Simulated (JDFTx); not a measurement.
An input for JDFTx (a modified build) (Ni(110), CANDLE, water, 1 M KCl; bohr, hartree) and the course of its log:

```
lattice \
  6.5670817420 0.0000000000 0.0000000000 \
  0.0000000000 4.6436280312 0.0000000000 \
  0.0000000000 0.0000000000 39.4952760047
coords-type Lattice
ion Ni 0.0000000000 0.0000000000 -0.1175742650 0
ion Ni 0.5000000000 0.5000000000 -0.0587871320 0
ion Ni 0.0000000000 0.0000000000 0.0000000000 0
ion Ni 0.5000000000 0.5000000000 0.0587871320 0
ion Ni 0.0000000000 0.0000000000 0.1175742650 0
ion-species pseudo/ni_pbe_v1.4.upf
elec-cutoff 20 100
elec-ex-corr gga-PBE
coulomb-interaction Slab 001
coulomb-truncation-embed 0 0 0
kpoint-folding 5 6 1
elec-smearing Fermi 0.004
elec-n-bands 61
spintype z-spin
elec-initial-magnetization 3.5 no
initial-magnetic-moments Ni 0.7 0.7 0.7 0.7 0.7
elec-initial-charge -0.0853
electronic-scf nIterations 100 energyDiffThreshold 1e-08 mixFraction 0.3
fluid LinearPCM
pcm-variant CANDLE
fluid-solvent H2O
fluid-cation K+ 1
fluid-anion Cl- 1
fluid-minimize nIterations 400 knormThreshold 1e-11
wavefunction read f0.wfns
elec-initial-eigenvals f0.eigenvals
fluid-initial-state f0.fluidState
dump-name f0_q0.$VAR
dump End State Ecomponents EigStats BandEigs Forces ElecDensity IonicPositions Fillings Kpoints Dtot FluidDebug BoundCharge FluidDensity
```

```
[one cycle in 5 is shown, and the last three; fluid-solver lines are left out]
	FillingsUpdate:  mu: -0.231960219  nElectrons: 89.914700  magneticMoment: [ Abs: 4.22787  Tot: +3.76161 ]
SCF: Cycle:  0   F: -855.562954690366382   dF: +5.246e-01   |Residual|: 4.201e-01   |deigs|: 2.243e-03
	FillingsUpdate:  mu: -0.206663448  nElectrons: 89.914700  magneticMoment: [ Abs: 4.13373  Tot: +3.71035 ]
SCF: Cycle:  5   F: -856.088173509835769   dF: -1.201e-02   |Residual|: 2.408e-02   |deigs|: 4.111e-03
	FillingsUpdate:  mu: -0.182938231  nElectrons: 89.914700  magneticMoment: [ Abs: 4.17460  Tot: +3.69068 ]
SCF: Cycle: 10   F: -856.089916822910595   dF: -3.660e-05   |Residual|: 2.993e-03   |deigs|: 2.789e-03
	FillingsUpdate:  mu: -0.174943496  nElectrons: 89.914700  magneticMoment: [ Abs: 4.17486  Tot: +3.69172 ]
SCF: Cycle: 15   F: -856.089974415099732   dF: -1.830e-06   |Residual|: 9.670e-04   |deigs|: 2.518e-04
	FillingsUpdate:  mu: -0.175389245  nElectrons: 89.914700  magneticMoment: [ Abs: 4.17617  Tot: +3.70198 ]
SCF: Cycle: 20   F: -856.089983466743433   dF: -1.020e-06   |Residual|: 5.138e-04   |deigs|: 4.597e-04
	FillingsUpdate:  mu: -0.174910160  nElectrons: 89.914700  magneticMoment: [ Abs: 4.17807  Tot: +3.70446 ]
SCF: Cycle: 25   F: -856.089984557709045   dF: -2.378e-08   |Residual|: 1.474e-04   |deigs|: 3.535e-04
	FillingsUpdate:  mu: -0.175057088  nElectrons: 89.914700  magneticMoment: [ Abs: 4.17772  Tot: +3.70409 ]
SCF: Cycle: 30   F: -856.089984592208566   dF: -4.412e-08   |Residual|: 1.097e-04   |deigs|: 2.480e-04
	FillingsUpdate:  mu: -0.175087733  nElectrons: 89.914700  magneticMoment: [ Abs: 4.17761  Tot: +3.70390 ]
SCF: Cycle: 35   F: -856.089984597152352   dF: +1.508e-08   |Residual|: 7.627e-05   |deigs|: 1.322e-04
	FillingsUpdate:  mu: -0.175128273  nElectrons: 89.914700  magneticMoment: [ Abs: 4.17757  Tot: +3.70382 ]
SCF: Cycle: 40   F: -856.089984603500284   dF: -2.869e-08   |Residual|: 9.556e-05   |deigs|: 7.541e-05
	FillingsUpdate:  mu: -0.175125075  nElectrons: 89.914700  magneticMoment: [ Abs: 4.17756  Tot: +3.70381 ]
SCF: Cycle: 45   F: -856.089984568503382   dF: +3.506e-08   |Residual|: 1.340e-04   |deigs|: 7.408e-05
	FillingsUpdate:  mu: -0.175121647  nElectrons: 89.914700  magneticMoment: [ Abs: 4.17757  Tot: +3.70381 ]
SCF: Cycle: 50   F: -856.089984574564483   dF: +3.567e-08   |Residual|: 1.296e-04   |deigs|: 9.179e-05
	FillingsUpdate:  mu: -0.175122355  nElectrons: 89.914700  magneticMoment: [ Abs: 4.17759  Tot: +3.70382 ]
SCF: Cycle: 55   F: -856.089984603323956   dF: -1.108e-07   |Residual|: 7.749e-05   |deigs|: 1.784e-05
	FillingsUpdate:  mu: -0.175103236  nElectrons: 89.914700  magneticMoment: [ Abs: 4.17759  Tot: +3.70381 ]
SCF: Cycle: 60   F: -856.089984502472930   dF: +1.039e-07   |Residual|: 2.410e-04   |deigs|: 5.221e-05
	FillingsUpdate:  mu: -0.175129680  nElectrons: 89.914700  magneticMoment: [ Abs: 4.17760  Tot: +3.70382 ]
SCF: Cycle: 65   F: -856.089984548100119   dF: -3.392e-09   |Residual|: 2.195e-04   |deigs|: 2.056e-05
	FillingsUpdate:  mu: -0.175122705  nElectrons: 89.914700  magneticMoment: [ Abs: 4.17759  Tot: +3.70381 ]
SCF: Cycle: 70   F: -856.089984568808518   dF: +2.785e-08   |Residual|: 1.488e-04   |deigs|: 1.453e-05
	FillingsUpdate:  mu: -0.175120851  nElectrons: 89.914700  magneticMoment: [ Abs: 4.17760  Tot: +3.70381 ]
SCF: Cycle: 75   F: -856.089984595980241   dF: -1.443e-07   |Residual|: 1.092e-04   |deigs|: 3.213e-05
	FillingsUpdate:  mu: -0.175097796  nElectrons: 89.914700  magneticMoment: [ Abs: 4.17760  Tot: +3.70382 ]
SCF: Cycle: 80   F: -856.089984499041975   dF: +1.213e-07   |Residual|: 2.471e-04   |deigs|: 1.883e-05
	FillingsUpdate:  mu: -0.175119360  nElectrons: 89.914700  magneticMoment: [ Abs: 4.17760  Tot: +3.70382 ]
SCF: Cycle: 85   F: -856.089984563052099   dF: +2.874e-08   |Residual|: 1.702e-04   |deigs|: 1.655e-05
	FillingsUpdate:  mu: -0.175124106  nElectrons: 89.914700  magneticMoment: [ Abs: 4.17760  Tot: +3.70382 ]
SCF: Cycle: 90   F: -856.089984556775448   dF: +1.841e-08   |Residual|: 1.790e-04   |deigs|: 1.966e-05
	FillingsUpdate:  mu: -0.175097907  nElectrons: 89.914700  magneticMoment: [ Abs: 4.17760  Tot: +3.70381 ]
SCF: Cycle: 95   F: -856.089984584604736   dF: +2.953e-08   |Residual|: 1.592e-04   |deigs|: 1.824e-05
	FillingsUpdate:  mu: -0.175096885  nElectrons: 89.914700  magneticMoment: [ Abs: 4.17760  Tot: +3.70382 ]
SCF: Cycle: 97   F: -856.089984477540611   dF: +1.242e-07   |Residual|: 2.562e-04   |deigs|: 1.662e-05
	FillingsUpdate:  mu: -0.175129217  nElectrons: 89.914700  magneticMoment: [ Abs: 4.17760  Tot: +3.70382 ]
SCF: Cycle: 98   F: -856.089984617009691   dF: -1.395e-07   |Residual|: 7.167e-05   |deigs|: 3.228e-05
	FillingsUpdate:  mu: -0.175093325  nElectrons: 89.914700  magneticMoment: [ Abs: 4.17760  Tot: +3.70382 ]
SCF: Cycle: 99   F: -856.089984547365248   dF: +6.964e-08   |Residual|: 1.905e-04   |deigs|: 3.451e-05
SCF: None of the convergence criteria satisfied after 100 iterations.
IonicMinimize: Iter:   0  F: -856.089984547365248  |grad|_K:  0.000e+00
IonicMinimize: Converged (|grad|_K<1.000000e-04).
```

This run gave no converged result. The loop ran out of cycles short of its threshold. It has stalled and not diverged: the last ten energies span 1e-07 Ha, so the total is near its end, but levels, forces and charges aren't shown converged.
